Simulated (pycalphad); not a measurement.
Source of the numbers: pycalphad with the COST 507 light-alloy database (1999); pressure 1 atm. The database dates from 1999; later assessments differ in places, in temperatures and in the compounds included. Phase fractions are per mole of atoms. Kinetics are ignored, which matters at the lower temperatures.

Q: Give the equilibrium state of Ti-0.38Fe (at.%) at 227 °C.

A: hcp, fraction 0.992, with <0.01 Fe at.%; FETI, fraction 0.008, with 50.0 Fe at.%.

Q: Give the equilibrium state of Ti-0.38Fe (at.%) at 827 °C.

A: hcp, fraction 0.839, with 0.04 Fe at.%; bcc, fraction 0.161, with 2.2 Fe at.%.

Database names, with the compositions (at.%) that they take in these runs: FETI: Ti 50 Fe 50.
